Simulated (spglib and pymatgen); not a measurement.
A powder of NaHoF₄ is tetragonal.

Simulated powder pattern, Cu Kα, λ = 1.54184 Å (kinematic, ideal powder, no thermal factors, no anomalous dispersion; the 18 strongest lines at most, above 1 %, up to 2θ = 90°):

```csv
2θ (°),I/Imax (%)
18.53,85
28.94,100
30.28,22
33.40,12
38.47,24
45.70,18
46.01,7.3
47.96,24
48.26,47
56.99,30
57.52,15
58.04,8.7
59.96,5.6
63.09,7.7
70.16,6.8
77.62,6.0
78.07,12
89.71,14
```

Problem. Index the lines and give the lattice centring and cell parameters.

Solution. Centring I, a = b = 5.3653 Å, c = 10.6059 Å, α = β = γ = 90.00°. Lines: 18.53° (101), 28.94° (112), 30.28° (103), 33.40° (200), 38.47° (211), 45.70° (213), 46.01° (105), 47.96° (220), 48.26° (204), 56.99° (312), 57.52° (116), 58.04° (215), 59.96° (224), 63.09° (321), 70.16° (400), 77.62° (332), 78.07° (316), 89.71° (424). The structure behind the pattern has space group I4₁/amd, origin choice 1 (No. 141); the lines alone need not fix it.

Coordinates from mp-675798 of the Materials Project (computed, not measured). By spglib and pymatgen, symprec 0.01 Å.
